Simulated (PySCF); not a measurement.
Gas-phase reaction: 3 AlH + 3 H₂O → Al(OH)₃ + 2 AlH₃

Computed with PySCF and rigid-rotor harmonic-oscillator thermochemistry at 1 bar. † marks an energy on the PBE0/def2-TZVP geometry and frequencies; other levels use their own. CCSD(T) freezes the core. 6-31G* has spherical d functions here. All species are closed-shell singlets. B3LYP is the form with VWN-RPA correlation. Al(OH)₃, AlH₃: computed as isolated molecules; such fragments, hydroxides, amides, oligomers or adducts are transient or little studied in the gas. CCSD(T) isn't extrapolated to the basis-set limit.

| level | ΔH°(298 K), kJ |
|---|---|
| B3LYP/6-31G* | ? |
| B3LYP/def2-TZVP† | -747 |
| BLYP/def2-TZVP† | ? |
| CCSD(T)/def2-TZVPP† | -739 |
| HF/def2-TZVP† | -753 |
| M06-2X/def2-TZVP† | -761 |
| r2SCAN/def2-TZVP† | ? |
| ωB97M-V/def2-TZVP† | ? |
| ωB97X-V/def2-TZVP† | -805 |

Problem. Complete the blanks.

Solution. 
- B3LYP/6-31G*, ΔH°(298 K), kJ: -766
- BLYP/def2-TZVP†, ΔH°(298 K), kJ: -717
- r2SCAN/def2-TZVP†, ΔH°(298 K), kJ: -833
- ωB97M-V/def2-TZVP†, ΔH°(298 K), kJ: -759
